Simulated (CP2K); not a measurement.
Band structure of NbRu3C (P1, 5 atoms in the cell).

```
CELL_PARAMETERS angstrom
      4.06514     0.00000     0.00000
      0.00000     4.06514     0.00000
      0.00000     0.00000     4.06514
ATOMIC_POSITIONS crystal
  Nb 0.99642 0.01104 0.99408
  Ru 0.00612 0.49723 0.51371
  Ru 0.48925 0.00282 0.51143
  Ru 0.50973 0.49582 0.99222
  C  0.49847 0.49310 0.48855
```

Computed with PBEsol, GPW, DZVP-MOLOPT-PBE-GTH basis, GTH-PBE potentials (POTENTIAL_UZH) in CP2K.

Settings: CUTOFF = 500 Ry; REL_CUTOFF = 40 Ry; SMEAR/METHOD = GAUSSIAN; SIGMA = 0.05 eV; KPOINTS/SCHEME = MONKHORST-PACK 4 4 4; GAMMA_CENTERED = T; XC_FUNCTIONAL = PBE:PBESOL; Nb/BASIS_SET = DZVP-MOLOPT-PBE-GTH-q13; Nb/POTENTIAL = GTH-PBE-q13; Ru/BASIS_SET = DZVP-MOLOPT-PBE-GTH-q16; Ru/POTENTIAL = GTH-PBE-q16; C/BASIS_SET = DZVP-MOLOPT-PBE-GTH-q4; C/POTENTIAL = GTH-PBE-q4; METHOD = GPW.

The starting cell comes from a database of computed structures (which also holds hypothetical and non-ambient phases and stackings), without a prior relaxation at this level. Its atoms were displaced at random from the sites of space group no. 221. Spin polarisation is off. Values carry the incompleteness of an atom-centred basis. The potentials were made for another functional than the one used.

Levels in eV from the Fermi level, bands 29 to 34:
```json
[
 {"point": "Γ", "29": "-2.52", "30": "-1.38", "31": "-1.23", "32": "0.68", "33": "0.68", "34": "0.70"},
 {"point": "X", "29": "-1.55", "30": "-1.41", "31": "-1.37", "32": "-0.78", "33": "-0.28", "34": "-0.19"},
 {"point": "M", "29": "-2.80", "30": "-2.32", "31": "-1.72", "32": "-1.13", "33": "-0.94", "34": "0.43"},
 {"point": "R", "29": "-2.05", "30": "0.19", "31": "0.20", "32": "0.24", "33": "0.47", "34": "0.50"}
]
```

Bands cross the Fermi level along this path, so the cell is metallic at this level.

Higher empty bands are left out: an atom-centred basis made for the valence describes them poorly.
